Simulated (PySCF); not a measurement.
Gas-phase reaction: 2 GaF₃ + GaH₃ = 3 GaH + 3 F₂

Energies from PySCF, thermal terms from the rigid-rotor harmonic-oscillator model, ideal gas at 1 bar. † marks an energy on the PBE0/def2-TZVP geometry and frequencies; other levels use their own. MP2 and CCSD(T) freeze the core. 6-31G* has spherical d functions here. All species are closed-shell singlets. Ga: all electrons, no relativistic terms. GaH₃, GaH: computed as isolated molecules; such fragments, hydroxides, amides, oligomers or adducts are transient or little studied in the gas. MP2 isn't extrapolated to the basis-set limit. CCSD(T) isn't extrapolated to the basis-set limit.

```
level                ΔH°(298 K), kJ
-------------------  --------------
CCSD(T)/def2-TZVPP†             [?]
HF/6-31G*                       [?]
HF/def2-TZVP†                   [?]
M06-2X/def2-TZVP†              2357
MP2/def2-SVP†                  2441
MP2/def2-TZVPP†                2461
PBE/def2-SVP                   2138
PBE0/def2-QZVP†                2266
PBE0/def2-SVP†                 2241
r2SCAN/def2-TZVP†               [?]
ωB97M-V/def2-TZVP†             2244
```

Task: Some entries are withheld; supply them.

Result: 
- CCSD(T)/def2-TZVPP†, ΔH°(298 K), kJ: 2303
- HF/6-31G*, ΔH°(298 K), kJ: 2334
- HF/def2-TZVP†, ΔH°(298 K), kJ: 2393
- r2SCAN/def2-TZVP†, ΔH°(298 K), kJ: 2304
